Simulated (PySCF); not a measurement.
## Exercise with solution: oscillator strength and radiative lifetime

In(F)(NH2)2 (FH₄InN₂), SMILES [NH2][In]([NH2])[F].

The structure is a stationary point at PBE0-D3(BJ)/def2-SVP. The def2 effective core potentials stand for the cores of In; spin–orbit coupling is left out. The values are those of a single conformer.

TDA-LC-ωPBE/def2-SVPD (PySCF) puts the first singlet state with f over 0.02 at 5.56 eV (vertical), with the transition dipole (0.000, 0.000, 0.692) in atomic units.

Q: Find the oscillator strength, the wavelength and the radiative lifetime that this transition would have in vacuum if emission retraced absorption.

A: 
|μ|² = 0.4789 au, so |μ| = 1.76 D. ΔE = 5.56/27.211 = 0.2043 hartree. f = (2/3) ΔE |μ|² = 0.065 (the program prints 0.065).
λ = 1239.84/5.56 = 223 nm; ν = 44844 cm⁻¹.
Einstein's coefficient A = 0.6670 ν² f s⁻¹ (ν in cm⁻¹) = 8.7e7 s⁻¹, so τ = 1/A = 11 ns. This state is S1. The figure is the radiative limit of this one transition; relaxation, internal conversion, crossing to triplets and a medium change what is measured.
